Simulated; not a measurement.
## Where Li_K puts its levels in the gap of KLiZn3O4 (Cm)

Wanted: the transition levels of a antisite in KLiZn3O4 (Cm), from a cell of 54 host atoms with 1 K taken out and 1 Li put in.

Calculated with an electronic-structure code; place-levels on PBEsol runs: charge-transition levels and formation energies with image-charge correction and potential alignment at the atomic sites; PAW set soft_1.

This is a report of a sequence of runs, with most program output left out.

## (1) The starting structure

The cell holds 54 atoms: 5 K, 7 Li, 18 Zn and 24 O. Its edges and angles: a = 11.512 Å, b = 9.918 Å, c = 8.098 Å, α = 90.0°, β = 134.5°, γ = 90.0°. It derives from KLiZn3O4 (space group Cm). Nearest the centre at fractional (0.506, 0.500, 0.001): Li20 at 0.00 Å, O30 at 2.81 Å, O48 at 2.81 Å, O34 at 2.83 Å, O52 at 2.83 Å, O49 at 2.89 Å, O31 at 2.89 Å, O35 at 2.95 Å.

Coordinates:

```xyz
54
Lattice="11.5122 0.0000 0.0106 0.0000 9.9182 0.0000 -5.6846 0.0000 5.7678" Properties=species:S:1:pos:R:3 pbc="T T T"
K     0.0592    0.0000    0.0046
K     5.8153    1.6530    0.0099
Li    2.6048    1.6530    1.0971
Li    8.3609    0.0000    1.1024
Zn   -2.4964    0.0000    4.8501
Zn    3.2596    1.6530    4.8554
Zn    1.1994    0.0000    3.0914
Zn    6.9555    1.6530    3.0967
Zn   -1.0887    1.6530    2.5500
Zn    4.6673    0.0000    2.5553
O     0.9411    1.6530    2.0941
O     6.6972    0.0000    2.0993
O    -0.9418    0.0000    3.6624
O     4.8143    1.6530    3.6677
O    -3.5738    1.6530    4.7304
O     2.1823    0.0000    4.7357
O     3.5820    0.0000    1.0122
O     9.3381    1.6530    1.0175
K     0.0592    3.3061    0.0046
Li    5.8153    4.9591    0.0099
Li    2.6048    4.9591    1.0971
Li    8.3609    3.3061    1.1024
Zn   -2.4964    3.3061    4.8501
Zn    3.2596    4.9591    4.8554
Zn    1.1994    3.3061    3.0914
Zn    6.9555    4.9591    3.0967
Zn   -1.0887    4.9591    2.5500
Zn    4.6673    3.3061    2.5553
O     0.9411    4.9591    2.0941
O     6.6972    3.3061    2.0993
O    -0.9418    3.3061    3.6624
O     4.8143    4.9591    3.6677
O    -3.5738    4.9591    4.7304
O     2.1823    3.3061    4.7357
O     3.5820    3.3061    1.0122
O     9.3381    4.9591    1.0175
K     0.0592    6.6121    0.0046
K     5.8153    8.2651    0.0099
Li    2.6048    8.2651    1.0971
Li    8.3609    6.6121    1.1024
Zn   -2.4964    6.6121    4.8501
Zn    3.2596    8.2651    4.8554
Zn    1.1994    6.6121    3.0914
Zn    6.9555    8.2651    3.0967
Zn   -1.0887    8.2651    2.5500
Zn    4.6673    6.6121    2.5553
O     0.9411    8.2651    2.0941
O     6.6972    6.6121    2.0993
O    -0.9418    6.6121    3.6624
O     4.8143    8.2651    3.6677
O    -3.5738    8.2651    4.7304
O     2.1823    6.6121    4.7357
O     3.5820    6.6121    1.0122
O     9.3381    8.2651    1.0175
```

The host's dielectric constants go in as inputs: principal values (3.91, 4.15, 4.22) for the electrons alone, principal values (10.15, 10.65, 13.20) with the ions, computed on the host (DFPT, PBEsol).

The cell's shortest repeat is 8.1 Å.

## (2) What was run first

A transition level is the Fermi level at which two charge states cost the same, so each charge needs its own total energy, at its own relaxed structure.

Random displacements of about 0.05 Å break the site symmetry at the start, so that the relaxation can reach a distorted minimum if there is one. Forces are taken at one point at (¼, ¼, ¼). The cell holds 1 electron more than the neutral one, with a uniform background that keeps it neutral on the whole. The electron count is odd, so at least one spin is unpaired; this run locks the moment at 1 μB.

The sampling was tested on the host first: at the k-points planned (1x1x1 shifted 0.25 0.25 0.25) its energy lies -0.004 eV an atom from the dense-mesh value, under the bound of 0.02 eV set for this test; that bounds the host's error, not the defect's.

One of the inputs; charge, spin and start change from state to state.

qm1_M1.relax/input.yaml reads:

```yaml
crystal:
  lattice:
    - [11.51216499, 0.0, 0.01058148]
    - [0.0, 3.30605187, 0.0]
    - [-5.68463189, 0.0, 5.76779638]
  atoms:
    - { symbol: K, position: [0.00553147, 0.0, 0.00078404] }
    - { symbol: K, position: [0.50553147, 0.5, 0.00078404] }
    - { symbol: Li, position: [0.31990211, 0.5, 0.18963226] }
    - { symbol: Li, position: [0.81990211, 0.0, 0.18963226] }
    - { symbol: Zn, position: [0.19819679, 0.0, 0.84053308] }
    - { symbol: Zn, position: [0.69819679, 0.5, 0.84053308] }
    - { symbol: Zn, position: [0.36851375, 0.0, 0.53529636] }
    - { symbol: Zn, position: [0.86851375, 0.5, 0.53529636] }
    - { symbol: Zn, position: [0.12362606, 0.5, 0.44188408] }
    - { symbol: Zn, position: [0.62362606, 0.0, 0.44188408] }
    - { symbol: O, position: [0.2607913, 0.5, 0.36258084] }
    - { symbol: O, position: [0.7607913, 0.0, 0.36258084] }
    - { symbol: O, position: [0.23153244, 0.0, 0.63455578] }
    - { symbol: O, position: [0.73153244, 0.5, 0.63455578] }
    - { symbol: O, position: [0.09446145, 0.5, 0.81996994] }
    - { symbol: O, position: [0.59446145, 0.0, 0.81996994] }
    - { symbol: O, position: [0.39744462, 0.0, 0.17476464] }
    - { symbol: O, position: [0.89744462, 0.5, 0.17476464] }
  supercell: [1, 3, 1]
  defects: [{ substitution: { at: 19, symbol: Li } }]
total_charge: -1
basis:
  ecutwfc: 420
  xc_grid: 2
hamiltonian:
  xc: pbesol
  pseudopotentials: { kind: paw, paw: { folder: soft_1 }, xc_functional: pbe }
kpoints:
  mp_grid: { grid: [1, 1, 1], shift: [0.25, 0.25, 0.25] }
magnetization:
  spin_polarized: true
  initial_magnetization: 1
  spin_locking: { lock_magnetization: hard }
scf:
  occupations: { method: fixed }
  max_iter: 60
output:
  forces: true
  charged_corrections:
    epsilon: [[4.0, 0.0, 0.14], [0.0, 4.15, 0.0], [0.14, 0.0, 4.13]]
    static_epsilon: [[12.76, 0.0, -0.97], [0.0, 10.15, 0.0], [-0.97, 0.0, 11.09]]
relax:
  f_tol: 0.02
  max_steps: 80
  random_displacement: { amplitude: 0.05, seed: 2668 }
checkpoint:
  write: "../qm1_M1.relax.run"
  compress: false
  write_wavefunctions: true
  write_every: 100000
```

Launch:

```sh
> dft run input.yaml --threads 4 --pin off --max-ram 7536MiB --backend cpu --events-out ev --progress --plain --runs-dir out
```

The relaxed structure is kept and the sampling changed to a 2×2×2 shifted mesh.

The run of this state that the levels use, under PBEsol:

qm1_M1.point/input.yaml reads:

```yaml
crystal:
  checkpoint: "../qm1_M1.relax.run"
  host: checkpoint
total_charge: -1
basis:
  ecutwfc: 420
  xc_grid: 2
hamiltonian:
  xc: pbesol
  pseudopotentials: { kind: paw, paw: { folder: soft_1 }, xc_functional: pbe }
kpoints:
  mp_grid: { grid: [2, 2, 2], shift: [0.5, 0.5, 0.5] }
magnetization:
  spin_polarized: true
  initial_magnetization: 1
  spin_locking: { lock_magnetization: hard }
scf:
  occupations: { method: fermi_dirac, width: 0.01 }
  max_iter: 60
output:
  forces: true
  eigenvalues: true
  charged_corrections:
    epsilon: [[4.0, 0.0, 0.14], [0.0, 4.15, 0.0], [0.14, 0.0, 4.13]]
    static_epsilon: [[12.76, 0.0, -0.97], [0.0, 10.15, 0.0], [-0.97, 0.0, 11.09]]
    defect_position: [0.505531, 0.5, 0.000784]
  eigenstates: { localisation: true }
  populations: true
  efg: {}
  band_densities: [{ bands: [v1, v1] }, { bands: [c1, c1] }]
  write_density: true
  write_potential: true
  volumetric_format: npy
checkpoint:
  read: "../qm1_M1.relax.run"
  write: "../qm1_M1.point.run"
  compress: false
  write_wavefunctions: false
  write_every: 100000
```

Relaxations under PBEsol at one point at (¼, ¼, ¼); times on 4 threads of Arm Neoverse V2, shared host:

| charge | moment (μB) | occupations | outcome | steps | largest displacement against the far atoms (Å) | time |
| --- | --- | --- | --- | --- | --- | --- |
| −1 | 1 | fixed | converged | 13 | 1.26 | 3.4 min |
| 0 | 0 | fixed | converged | 12 | 1.31 | 96 s |
| +1 | 1 | fixed | converged | 17 | 1.29 | 5.7 min |

Single points under PBEsol at a 2×2×2 shifted mesh; times on 4 threads of Arm Neoverse V2, shared host:

| charge | moment (μB) | occupations | outcome | time |
| --- | --- | --- | --- | --- |
| −1 | 1 | fermi-dirac | converged | 2.1 min |
| 0 | 0 | fermi-dirac | converged | 51 s |
| +1 | 1 | fermi-dirac | converged | 2.3 min |

Distances (Å) from Li20 to the nearest atoms after relaxation with PBEsol:

| charge | moment (μB) | 1. | 2. | 3. | 4. | 5. | 6. |
| --- | --- | --- | --- | --- | --- | --- | --- |
| −1 | 1 | O 2.14 | O 2.18 | O 2.30 | O 2.32 | Li 2.36 | Li 2.38 |
| 0 | 0 | O 2.12 | O 2.12 | O 2.25 | Li 2.35 | Li 2.36 | O 2.46 |
| +1 | 1 | O 2.11 | O 2.13 | O 2.28 | Li 2.36 | Li 2.37 | O 2.46 |

## (3) Levels against the band edges, PBEsol

A charged cell interacts with its images and the background, and its potential has another zero than the host's. place-levels removes the first by a point-charge model, screened by the static dielectric constant since the ions have relaxed around the charge, and the second by comparing potentials at atoms far from the defect.

The host is a run of the defect-free crystal in the same cutoffs, grids and k-points, so that basis and sampling errors cancel in part in the differences. Its band edges come from a run of the primitive cell that searches the zone for them. The host is run in a cell of 18 atoms on a matching mesh. Chemical potentials are energies per atom of K (bcc) and Li (bcc), run with the same functional and cutoff.

levels.point.yaml reads:

```yaml
host:
  run: host.point.run
  levels_from: { run: edges.point.run }
states: [qm1_M1.point.run, q0.point.run, qp1_M1.point.run]
geometry_from:
  qm1_M1.point.run: qm1_M1.relax.run
  q0.point.run: q0.relax.run
  qp1_M1.point.run: qp1_M1.relax.run
  host.point.run: host.relax.run
chemical_potentials:
  K:
    energy: -1516.030681
    dataset: <sha256 of the dataset>
  Li:
    energy: -202.997011
    dataset: <sha256 of the dataset>
epsilon:
  - [4.0, 0.0, 0.14]
  - [0.0, 4.15, 0.0]
  - [0.14, 0.0, 4.13]
static_epsilon:
  - [12.76, 0.0, -0.97]
  - [0.0, 10.15, 0.0]
  - [-0.97, 0.0, 11.09]
vertical:
  - { from: qm1_M1.point.run, to: qm1_M1.point_neutral.run }
  - { from: qp1_M1.point.run, to: qp1_M1.point_neutral.run }
```

Launch:

```sh
> dft place-levels levels.point.yaml -- --threads 4 --pin off --max-ram 7536MiB
```

Elapsed: 0.27 s, on 4 threads of Arm Neoverse V2, shared host.

Under PBEsol the gap is 1.60 eV, (+1/0) 0.00 (with band filling), (0/−1) 1.73 (outside the gap) (with band filling) eV.

Levels between the charges placed, in eV above the valence top:

|  | gap (eV) | (+1/0) | (0/−1) |
| --- | --- | --- | --- |
| PBEsol | 1.60 | 0.00 | 1.73 |

Corrections by state:

| charge | moment (μB) | image terms and alignment (eV) | band filling (eV) | ε used | over the lowest of its charge, as the program ranks them, band filling apart (eV) |
| --- | --- | --- | --- | --- | --- |
| +1 | 1.0 | -0.223 | -0.133 | principal values (10.15, 10.65, 13.20) | 0.000 |
| 0 | 0.0 | 0.099 | - | - | 0.000 |
| −1 | 1.0 | 0.407 | -0.830 | principal values (10.15, 10.65, 13.20) | 0.000 |

The charged structures listed were also run neutral, and place-levels reads from each pair, by the potential or the spins, how wide the charge is by which they differ; that can be the carrier of either run.

| charge | rms radius (Å) | spread where it is widest against the cell (Å) | wide from (Å) | reading |
| --- | --- | --- | --- | --- |
| +1 | 5.5 | 4.53 | 1.72 | wide |
| −1 | 3.9 | 3.21 | 1.72 | wide |

The neutral runs of these pairs need not share the spin of the lowest neutral state, and very wide values only mean spread over the cell.

From the program's caveats on the states, each cut to its opening words:

- charge +1 (1 μB): it parts from the run at its places by a charge that spreads by about 4.5 Å along one vector (1.7 Å or more is wide), by its potential at epsilon [[4, 0, [...]
- charge +1 (1 μB): a band-filling correction moves a carrier to the host's band edge, which changes its energy by -0.133 eV
- charge +1 (1 μB): its sublattices stand up to 0.0581 Å off the host's, which by the two runs' forces adds about +0.03 eV to its energy against the host's, and moves the band [...]
- charge +1 (1 μB): its displacements don't fall off away from the defect: farther atoms stand 0.033 Å off the host's places
- charge 0: its alignment with the host at atomic sites is doubtful: the mean over the far sites moves by -0.0689 eV from their farther parts to their nearer, more than [...]
- charge 0: the far atoms show a dipole or second moment of the defect's charge, for which the correction takes or leaves out 0.099 eV: further moments aren't read, and [...]
- charge 0: its sublattices stand up to 0.0551 Å off the host's, which by the two runs' forces adds about +0.02 eV to its energy against the host's, and moves the band [...]
- charge −1 (1 μB): it parts from the run at its places by a charge that spreads by about 3.2 Å along one vector (1.7 Å or more is wide), by its potential at epsilon [[4, 0, [...]
- charge −1 (1 μB): a band-filling correction moves a carrier to the host's band edge, which changes its energy by -0.830 eV
- charge −1 (1 μB): its alignment with the host at atomic sites is doubtful: the mean over the far sites moves by -0.0858 eV from their farther parts to their nearer, more than [...]
- charge −1 (1 μB): the host's ions (past the first shell or, of a walk that freed a part, those that it held) aren't shown at rest: they stand up to 0.147 Å off their sites, 1.03 [...]
- charge −1 (1 μB): its sublattices stand up to 0.0458 Å off the host's, which by the two runs' forces adds about +0.02 eV to its energy against the host's, and moves the band [...]
- charge −1 (1 μB): its moments are held at its close (magnetization.spin_locking), by a field of 0.339 eV a Bohr magneton, and its energy and levels are of the state that this [...]

Formation energies (eV), elemental references (Δμ(K) = 0.00 eV, Δμ(Li) = 0.00 eV):

| charge | Fermi level at the valence top | at the conduction bottom |
| --- | --- | --- |
| +1 | 0.52 | 2.12 |
| 0 | 0.52 | 0.52 |
| −1 | 2.25 | 0.65 |

## (4) Effect of the sampling

The relaxations' own energies give the levels at their sampling, for comparison.

levels.relax_mesh.yaml reads:

```yaml
host:
  run: host.relax.run
  levels_from: { run: edges.relax.run }
states: [qm1_M1.relax.run, q0.relax.run, qp1_M1.relax.run]
chemical_potentials:
  K:
    energy: -1516.030681
    dataset: <sha256 of the dataset>
  Li:
    energy: -202.997011
    dataset: <sha256 of the dataset>
```

Launch:

```sh
> dft place-levels levels.relax_mesh.yaml -- --threads 4 --pin off --max-ram 7536MiB
```

Elapsed: 0.11 s, on 4 threads.

Levels between neighbouring charges, in eV above the valence top:

|  | gap (eV) | (+1/0) | (0/−1) |
| --- | --- | --- | --- |
| one point at (¼, ¼, ¼) | 1.60 | 0.00 | 1.71 |
| a 2×2×2 shifted mesh | 1.60 | 0.00 | 1.73 |

Going from one point at (¼, ¼, ¼) to a 2×2×2 shifted mesh moves formation energies against the elements by up to 0.04 eV; band-filling terms, which differ between samplings, are in these energies.

## (5) Levels against the band edges, r2SCAN

r2SCAN on the same structure is run to see how far the result rests on the functional, though not on the errors that semilocal functionals share; the sampling changes too, to one point at (¼, ¼, ¼), so differences hold both changes.

qm1_M1.r2scan/input.yaml, as its differences from qm1_M1.point/input.yaml of step 2:

```diff
@@ -5,9 +5,9 @@
 basis:
-  ecutwfc: 420
+  ecutwfc: 500
   xc_grid: 2
 hamiltonian:
-  xc: pbesol
-  pseudopotentials: { kind: paw, paw: { folder: soft_1 }, xc_functional: pbe }
+  xc: r2scan
+  pseudopotentials: { kind: paw, paw: { folder: soft_1 } }
 kpoints:
-  mp_grid: { grid: [2, 2, 2], shift: [0.5, 0.5, 0.5] }
+  mp_grid: { grid: [1, 1, 1], shift: [0.25, 0.25, 0.25] }
 magnetization:
@@ -33,5 +33,5 @@
   volumetric_format: npy
+  elf: true
 checkpoint:
-  read: "../qm1_M1.relax.run"
-  write: "../qm1_M1.point.run"
+  write: "../qm1_M1.r2scan.run"
   compress: false
```

Wall time 96 s (4 threads); peak memory 2.9 GiB; 6.3 min of CPU time.

levels.r2scan.yaml reads:

```yaml
host:
  run: host.r2scan.run
  levels_from: { run: edges.r2scan.run }
states: [qm1_M1.r2scan.run, q0.r2scan.run, qp1_M1.r2scan.run]
geometry_from:
  qm1_M1.r2scan.run: qm1_M1.relax.run
  q0.r2scan.run: q0.relax.run
  qp1_M1.r2scan.run: qp1_M1.relax.run
  host.r2scan.run: host.relax.run
chemical_potentials:
  K:
    energy: -1542.48138
    dataset: <sha256 of the dataset>
  Li:
    energy: -205.132397
    dataset: <sha256 of the dataset>
```

Launch:

```sh
> dft place-levels levels.r2scan.yaml -- --threads 4 --pin off --max-ram 7536MiB
```

The job ended after 0.18 s (4 threads).

Under r2SCAN the gap is 2.16 eV, (+1/0) 0.00 (with band filling), (0/−1) 2.30 (outside the gap) (with band filling) eV.

## (6) Side by side

Levels between neighbouring charges, in eV above each run's own valence top:

|  | gap (eV) | (+1/0) | (0/−1) | CPU time a state at this stage (restarts are quicker than cold starts) |
| --- | --- | --- | --- | --- |
| PBEsol, 2×2×2 shifted mesh | 1.60 | 0.00 | 1.73 | 6.7 min |
| r2SCAN on PBEsol structures, (¼, ¼, ¼) | 2.16 | 0.00 | 2.30 | 4.7 min |

## (7) Outcome

| Property | Result |
| --- | --- |
| gap of the host | 1.60 eV (PBEsol) |
| level (plus 1/0) | 0.00 eV above the valence top (-0.13 eV above the valence top without the band-filling term) |
| level (0/minus 1) | 1.73 eV above the valence top, past the conduction bottom (2.56 eV above the valence top without the band-filling term) |
| lowest of the charges placed, just above the valence top (0.02 eV) | 0 |
| lowest of the charges placed, just below the conduction bottom (0.02 eV) | 0 |
| lowest formation energy at mid-gap of the charges run, elemental references | 0.52 eV |

**Reading.** Of the charges placed (−1, 0 and +1), 0 is the lowest from 0.02 eV above the valence top to 0.02 eV below the conduction bottom, a gap of 1.60 eV. States placed: +1 at 1 μB; 0 at 0 μB; −1 at 1 μB. Other spin states or structures, where not listed, weren't placed. The program finds carriers beyond a band edge of the host and adds a band-filling term at charge −1 (-0.83 eV) and +1 (-0.13 eV); steps to such a charge show no bound level, and a defect level inside a band would be read the same way. At charge −1, 0 and +1 the atom put in ends up to 1.3 Å from its starting place, so the name tells the start alone and the levels can join different sites. Going from one point at (¼, ¼, ¼) to a 2×2×2 shifted mesh moves formation energies against the elements by up to 0.04 eV; band-filling terms, which differ between samplings, are in these energies. The program doubts the alignment of potentials for at least one state, a sign that the cell is small. Keep in mind: the images are only 8.1 Å apart; PBEsol makes the gap too small and tends to spread out bound carriers; where a gas molecule sets a chemical potential or the host's formation energy, its binding is uncorrected; force components of up to 0.18 eV/Å remain in a run at the final settings.

[Logs are printed without paths, hosts, clocks, repeated set-up lines and the standing remarks that a program may print on its own settings, such as how far it seeks lower states.]

[Hosts, paths, dates, database ids (printed as entryN), source tags and the programs' standing remarks are cut or masked in the printed files.]

[Where a table of states has a column of steps, it counts the stored structures, which are thinned; the runs took as many ionic steps or more.]

[A defect's name tells the site on which it was built; relaxed atoms can leave that site.]

[For some hosts the program warned that the k-mesh of the response run may be too coarse for force constants and the static dielectric constant; such warnings are not shown here.]
